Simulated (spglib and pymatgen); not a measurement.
```xyz
6
Lattice="-2.3095 2.3095 9.0734 2.3095 -2.3095 9.0734 2.3095 2.3095 -9.0734" Properties=species:S:1:pos:R:3 pbc="T T T"
Nd     2.3095     0.0000     0.0000
Nd     0.0000     2.3095     0.0000
Nd     0.0000     0.0000    12.3213
Nd     0.0000     0.0000     5.8255
Bi     0.0000     0.0000    15.6199
Bi     0.0000     0.0000     2.5269
```

### Question
Reduce this cell to its standard setting and name the space group.

### Answer
Tetragonal, point group 4/mmm, Pearson symbol tI12; the primitive cell holds 6 atoms. Sites, in one of the equivalent choices of origin:

Space group I4/mmm (No. 139); a = b = 4.619 Å, c = 18.147 Å, α = β = γ = 90.00°

| atom | site | symmetry | x | y | z |
|---|---|---|---|---|---|
| Nd | 4c | mmm. | 0.0000 | 0.5000 | 0.0000 |
| Nd | 4e | 4mm | 0.0000 | 0.0000 | 0.3210 |
| Bi | 4e | 4mm | 0.0000 | 0.0000 | 0.1392 |

Structure: Materials Project mp-1071453, relaxed with DFT. By spglib and pymatgen, symprec 0.01 Å.
